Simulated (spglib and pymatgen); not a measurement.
Space group I4/mcm (No. 140); a = 5.8759 Å, b = 5.8759 Å, c = 8.4177 Å, α = 90.00°, β = 90.00°, γ = 90.00°

| atom | site | symmetry | x | y | z |
|---|---|---|---|---|---|
| K | 4b | -42m | 0.0000 | 0.5000 | 0.2500 |
| Mn | 4c | 4/m.. | 0.0000 | 0.0000 | 0.0000 |
| F | 4a | 422 | 0.0000 | 0.0000 | 0.2500 |
| F | 8h | m.2m | 0.2856 | 0.2144 | 0.0000 |

What layers does a cut along (101) meet, and what is the surface unit cell?

Surface mesh 5.876 Å × 5.914 Å, angle 119.8°, area 30.16 Å². The stacking repeats (up to a lateral shift) every 4.818 Å. Layers (atoms within 0.1 Å grouped), per mesh:

```json
[
 {"layer": "1", "height (Å)": "0.00", "atoms": "Mn", "formal charge": "+2", "gap to next (Å)": "1.03"},
 {"layer": "2", "height (Å)": "1.03", "atoms": "F", "formal charge": "-1", "gap to next (Å)": "0.17"},
 {"layer": "3", "height (Å)": "1.20", "atoms": "F K", "formal charge": "0", "gap to next (Å)": "0.17"},
 {"layer": "4", "height (Å)": "1.38", "atoms": "F", "formal charge": "-1", "gap to next (Å)": "1.03"},
 {"layer": "5", "height (Å)": "2.41", "atoms": "Mn", "formal charge": "+2", "gap to next (Å)": "1.03"},
 {"layer": "6", "height (Å)": "3.44", "atoms": "F", "formal charge": "-1", "gap to next (Å)": "0.17"},
 {"layer": "7", "height (Å)": "3.61", "atoms": "F K", "formal charge": "0", "gap to next (Å)": "0.17"},
 {"layer": "8", "height (Å)": "3.79", "atoms": "F", "formal charge": "-1", "gap to next (Å)": "1.03"}
]
```

With formal charges K +1, Mn +2, F -1: the layers are charged, but a repeat unit that starts at layer 3 has no dipole, Tasker type II (non-polar for that cut).

Coordinates from mp-555359 of the Materials Project (computed, not measured). Analysis: spglib and pymatgen, 0.01 Å.
